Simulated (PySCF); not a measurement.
Gas-phase reaction: Ga2F6 + 2 Cl2 + N2 → 2 GaCl2 + 2 NF3

Energies from PySCF, thermal terms from the rigid-rotor harmonic-oscillator model, ideal gas at 1 bar. † marks an energy on the PBE0/def2-TZVP geometry and frequencies. MP2 and CCSD(T) freeze the core. Open shells (unrestricted): GaCl2 (multiplicity 2); the rest are closed-shell singlets. Ga: all electrons, no relativistic terms. Ga2F6, GaCl2: computed as isolated molecules; such fragments, hydroxides, amides, oligomers or adducts are transient or little studied in the gas. MP2 isn't extrapolated to the basis-set limit; its ΔH°(298 K) is 1472.3 kJ in def2-SVP and 1460.2 kJ in def2-TZVPP. CCSD(T) isn't extrapolated to the basis-set limit. The harmonic model lacks anharmonicity and excited electronic states, which grow with temperature; levels with a mode under 35 cm⁻¹ are left out. Soft modes under 120 cm⁻¹ make the harmonic entropy rough for Ga2F6, GaCl2.

```csv
level,"ΔE electronic, kJ","ΔH°(298 K), kJ","ΔS°(298 K), J/K","ΔG°(2500 K), kJ"
BLYP/def2-TZVP†,1205,1206,59,1118
CCSD(T)/def2-SVP†,1402,1402,59,1315
HF/def2-TZVP†,1406,1406,59,1319
M06-2X/def2-TZVP†,1368,1369,59,1281
MP2/def2-SVP†,1472,1472,59,1385
MP2/def2-TZVPP†,1460,1460,59,1373
PBE/def2-TZVP†,1145,1145,59,1058
PBE0/def2-QZVP†,1236,1236,59,1149
PBE0/def2-SVP†,1191,1191,59,1104
r2SCAN/def2-TZVP†,1225,1225,59,1138
ωB97X-V/def2-TZVP†,1296,1296,59,1208
```
ΔH° is lowest at PBE/def2-TZVP† and highest at MP2/def2-SVP†. No reference value is set beside these.
